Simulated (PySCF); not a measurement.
Gas-phase reaction: 2 ZrCl₄ + O₂ ⇌ 2 ZrOCl₂ + 2 Cl₂

Method: PySCF energies plus ideal-gas RRHO corrections (1 bar). † marks an energy on the PBE0/def2-TZVP geometry and frequencies; other levels use their own. MP2 and CCSD(T) freeze the core. Open shells (unrestricted): O₂ (multiplicity 3); the rest are closed-shell singlets. Zr: scalar-relativistic def2 core potential, no spin-orbit coupling. ZrOCl₂: computed as isolated molecules; such fragments, hydroxides, amides, oligomers or adducts are transient or little studied in the gas. MP2 isn't extrapolated to the basis-set limit; its ΔH°(298 K) is 565.7 kJ in def2-SVP and 480.2 kJ in def2-TZVPP. CCSD(T) isn't extrapolated to the basis-set limit; its ΔH°(298 K) is 610.9 kJ in def2-SVP and 527.1 kJ in def2-TZVPP. The harmonic model lacks anharmonicity and excited electronic states, which grow with temperature; levels with a mode under 35 cm⁻¹ are left out. Soft modes under 120 cm⁻¹ make the harmonic entropy rough for ZrCl₄, ZrOCl₂.

| level | ΔE electronic, kJ | ΔH°(298 K), kJ | ΔS°(298 K), J/K | ΔG°(1600 K), kJ |
|---|---|---|---|---|
| CCSD(T)/def2-TZVPP† | 532 | 527 | 185 | 248 |
| HF/def2-TZVP† | 692 | 687 | 185 | 408 |
| MP2/def2-SVP† | 571 | 566 | 185 | 287 |
| MP2/def2-TZVPP† | 485 | 480 | 185 | 201 |
| PBE0/def2-TZVP | 554 | 549 | 185 | 270 |
| r2SCAN/def2-TZVP† | 585 | 580 | 185 | 301 |
| ωB97X-V/def2-TZVP† | 557 | 552 | 185 | 274 |
ΔH° is lowest at MP2/def2-TZVPP† and highest at HF/def2-TZVP†. No reference value is set beside these.
